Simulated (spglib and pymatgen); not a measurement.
# Rb(WO$_{3}$)$_{3}$ structure problem

Space group Cccm (No. 66); a = 7.523 Å, b = 13.087 Å, c = 7.794 Å, α = 90.00°, β = 90.00°, γ = 90.00°

```tsv
atom	site	symmetry	x	y	z
Rb	4b	222	0.0000	0.5000	0.2500
W	4e	..2/m	0.2500	0.2500	0.0000
W	4c	..2/m	0.0000	0.0000	0.0000
W	4f	..2/m	0.2500	0.2500	0.5000
O	8k	..2	0.2500	0.2500	0.2590
O	4a	222	0.0000	0.0000	0.2500
O	8l	..m	0.1839	0.1051	0.5000
O	8l	..m	0.0004	0.2895	0.0000
O	8l	..m	0.1819	0.1027	0.0000
```

Primitive lattice vectors (Å):
```
 3.7613  -6.5433   0.0000
 3.7613   6.5433   0.0000
 0.0000   0.0000   7.7945
```

Task: Give the reciprocal lattice vectors (with 2π) and the volume of the Brillouin zone.

Result: rows in 1/Å:
```
 0.8352  -0.4801   0.0000
 0.8352   0.4801   0.0000
 0.0000   0.0000   0.8061
```

Zone volume 0.6465 Å⁻³.

Task: Reduce the Γ-centred 4×4×3 Monkhorst–Pack mesh by symmetry and time reversal: how many points are left?

Result: 14 of 48.

The structure is the DFT-relaxed one (GGA, GGA+U or r2SCAN) of Materials Project entry mp-1179800. (spglib and pymatgen; tolerance 0.01 Å.)
